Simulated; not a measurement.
# Zr2NF2 monolayer: the cell at rest, part 2 of 2

Wanted: the relaxed cell of Zr2NF2 monolayer.

DFT PBEsol, scalar-relativistic, plane waves, PAW.

So far. Step 2 (Probe on a coarse mesh): The coarse mesh shows no gap.

## 5. Tight relaxation

Phonons need a cell at rest on their own settings, so the relaxation is repeated with tight tolerances on forces and stress on the k mesh and occupations of the first response run.

Contents of input.yaml:

```yaml
crystal:
  lattice:
    - [3.2552906815, 0.0, 0.0]
    - [-1.6276453408, 2.8191644269, 0.0]
    - [0.0, 0.0, 33.2]
  atoms:
    - { symbol: "N", position: [0.0, 0.0, 0.3012048193] }
    - { symbol: Zr, position: [0.3333333333, 0.6666666667, 0.3360972504] }
    - { symbol: Zr, position: [0.6666666667, 0.3333333333, 0.2663123882] }
    - { symbol: F, position: [0.6666666667, 0.3333333333, 0.3756101714] }
    - { symbol: F, position: [0.3333333333, 0.6666666667, 0.2267994672] }
  periodic: [true, true, false]
kpoints:
  mp_grid: { grid: [12, 12, 1] }
hamiltonian:
  xc: pbesol
scf:
  occupations: { method: methfessel_paxton, width: 0.15 }
output:
  forces: true
  stress: true
  eigenvalues: true
  write_density: true
  write_potential: true
  elf: true
  volumetric_format: npy
relax:
  adjacent_minimum: "off"
  f_tol: 0.001
  max_steps: 60
  cell: { stress_2d_tol: 0.002 }
```

Started as:

```
$ dft run input.yaml --threads 8 --pin off --max-ram 14336MiB --backend cpu --events-out ev --progress --plain --runs-dir out
```

Numbers of over 12 decimals in the logs are rounded to 6 here.

What it wrote:

```text
[...]
Crystal: 5 atoms, lattice volume = 304.683 Å³
Basis set: ecut = 420 eV, 6063 PW (Γ), exchange–correlation on 48×48×450 points (8 copies of the dense FFT grid, shifted against one another)
Bands: 27, of which v1, the nominal top of the filled ones, is band 22 counted from 1 (21 counted from 0)
Symmetry: 12 space group operations
[...]
k-points: 19 of 144
[...]
cell:  # Å, volume = 304.8472 Å³
    - [3.256167, 2.8875354800284688e-11, 0]
    - [-1.628084, 2.819924, 0]
    - [0, 0, 33.2]
  atoms:
    - { symbol: N, position: [0, 0, 0.301205] }
    - { symbol: Zr, position: [0.333333, 0.666667, 0.336067] }
    - { symbol: Zr, position: [0.666667, 0.333333, 0.266343] }
    - { symbol: F, position: [0.666667, 0.333333, 0.375569] }
    - { symbol: F, position: [0.333333, 0.666667, 0.226841] }
[key lines of the parts left out:]
SCF converged after 10 iterations
Free energy (F): -10243.862180 eV
Fermi energy:    -3.495862 eV
P = ½ c Tr σ = 0.0002 N/m
```

Wall time 16 s (8 threads of Arm Neoverse V2, shared host); peak memory 0.9 GiB.

Little changed from the start: no atom moved by 0.005 Å and no cell edge by 0.1 %.

This step gave:

```yaml
area_per_atom: 1.836 Å²
```

Electrostatic potential energy in the ac plane at fractional y = 0.333, with atoms of Zr and F within 0.2 Å of it. With pseudopotentials it is smooth inside the atoms' cores, unlike the true potential.

Ten even steps from '0' (-32 eV) to '9' (0 eV), each cell a mean:
```
99999999999999999
99999999999999999
99999999999999999
99999999999999999
99999999999999999
99999999999999999
99999999999999999
99999999999999999
99999999999999999
99999999999999999
99999999999999999
99999999999999999
99999999999999999
99999999999999999
99999999754444589
65555667755555677
77666777776666777
67888752000000003
88999888766566678
99999999999999999
99999999999999999
99999999999999999
99999999999999999
99999999999999999
```
Columns run along a (3.3 Å; values clipped at the 3rd and 97th percentile), rows up along c (33.2 Å). Atoms in or near the plane, at fractional coordinates: Zr at (0.67, 0.27), F at (0.67, 0.38).

Valence density in the ac plane at fractional y = 0.333, with atoms of Zr and F within 0.2 Å of it. It is the smooth field of the valence electrons, not physical close to the nuclei.

Ten steps, logarithmic in the rise over the least value, from '0' (0.00 × 1e0 e/Å³) to '9' (4.83 × 1e0 e/Å³), each cell a mean:
```
00000000000000000
00000000000000000
00000000000000000
00000000000000000
00000000000000000
00000000000000000
00000000000000000
00000000000000000
00000000000000000
00000000000000000
00000000000000000
00000000000000000
00000000000000000
00000000000000000
21001124579998753
44454444568887644
45555544444444444
43333446889999875
33333333344554332
00000000000000000
00000000000000000
00000000000000000
00000000000000000
00000000000000000
```
Columns run along a (3.3 Å), rows up along c (33.2 Å). Atoms in or near the plane, at fractional coordinates: Zr at (0.67, 0.27), F at (0.67, 0.38).

ELF in the ac plane at fractional y = 0.333, with atoms of Zr and F within 0.2 Å of it. It is the smooth field of the valence electrons, not physical close to the nuclei.

Values, 24 rows by 14 columns, each cell a mean:
```
0.00 0.00 0.00 0.00 0.00 0.00 0.00 0.00 0.00 0.00 0.00 0.00 0.00 0.00
0.00 0.00 0.00 0.00 0.00 0.00 0.00 0.00 0.00 0.00 0.00 0.00 0.00 0.00
0.00 0.00 0.00 0.00 0.00 0.00 0.00 0.00 0.00 0.00 0.00 0.00 0.00 0.00
0.00 0.00 0.00 0.00 0.00 0.00 0.00 0.00 0.00 0.00 0.00 0.00 0.00 0.00
0.00 0.00 0.00 0.00 0.00 0.00 0.00 0.00 0.00 0.00 0.00 0.00 0.00 0.00
0.00 0.00 0.00 0.00 0.00 0.00 0.00 0.00 0.00 0.00 0.00 0.00 0.00 0.00
0.00 0.00 0.00 0.00 0.00 0.00 0.00 0.00 0.00 0.00 0.00 0.00 0.00 0.00
0.00 0.00 0.00 0.00 0.00 0.00 0.00 0.00 0.00 0.00 0.00 0.00 0.00 0.00
0.00 0.00 0.00 0.00 0.00 0.00 0.00 0.00 0.00 0.00 0.00 0.00 0.00 0.00
0.00 0.00 0.00 0.00 0.00 0.00 0.00 0.00 0.00 0.00 0.00 0.00 0.00 0.00
0.00 0.00 0.00 0.00 0.00 0.00 0.00 0.00 0.00 0.00 0.00 0.00 0.00 0.00
0.00 0.00 0.00 0.00 0.00 0.00 0.00 0.00 0.00 0.00 0.00 0.00 0.00 0.00
0.00 0.00 0.00 0.00 0.00 0.00 0.00 0.00 0.00 0.00 0.00 0.00 0.00 0.00
0.01 0.00 0.00 0.00 0.00 0.01 0.03 0.05 0.07 0.07 0.07 0.06 0.04 0.02
0.19 0.05 0.02 0.02 0.10 0.33 0.54 0.66 0.68 0.65 0.67 0.68 0.61 0.45
0.16 0.22 0.28 0.27 0.20 0.18 0.29 0.40 0.46 0.47 0.47 0.44 0.35 0.22
0.31 0.37 0.39 0.38 0.34 0.26 0.22 0.24 0.28 0.30 0.29 0.26 0.23 0.24
0.18 0.19 0.24 0.22 0.17 0.27 0.56 0.73 0.66 0.51 0.57 0.71 0.67 0.42
0.24 0.36 0.42 0.41 0.31 0.18 0.12 0.16 0.22 0.25 0.24 0.19 0.13 0.12
0.05 0.08 0.10 0.09 0.07 0.04 0.02 0.01 0.00 0.00 0.00 0.00 0.01 0.02
0.00 0.00 0.00 0.00 0.00 0.00 0.00 0.00 0.00 0.00 0.00 0.00 0.00 0.00
0.00 0.00 0.00 0.00 0.00 0.00 0.00 0.00 0.00 0.00 0.00 0.00 0.00 0.00
0.00 0.00 0.00 0.00 0.00 0.00 0.00 0.00 0.00 0.00 0.00 0.00 0.00 0.00
0.00 0.00 0.00 0.00 0.00 0.00 0.00 0.00 0.00 0.00 0.00 0.00 0.00 0.00
```
Columns run along a (3.3 Å), rows up along c (33.2 Å). Atoms in or near the plane, at fractional coordinates: Zr at (0.67, 0.27), F at (0.67, 0.38).

The largest force component left is 0.011 meV/Å, within the tolerances set.

## 6. What came out

```
space group after relaxation (within 0.01 Å) : P-3m1
lattice constant a                           : 3.256 Å
lattice constant b                           : 3.256 Å
area per atom                                : 1.84 Å²
```

What this shows: The largest force component left is 0.011 meV/Å, within the tolerances set. The relaxation keeps the symmetry of its start, so it says nothing on stability against lower symmetry. The runs are without spin polarisation, although the cell has an odd electron count. The starting cell was built on a prototype and not taken from a measurement.

[Logs are printed without paths, hosts, clocks, repeated set-up lines and the standing remarks that a program may print on its own settings, such as how far it seeks lower states.]

[Hosts, paths, dates, database ids (printed as entryN), source tags and the programs' standing remarks are cut or masked in the printed files.]
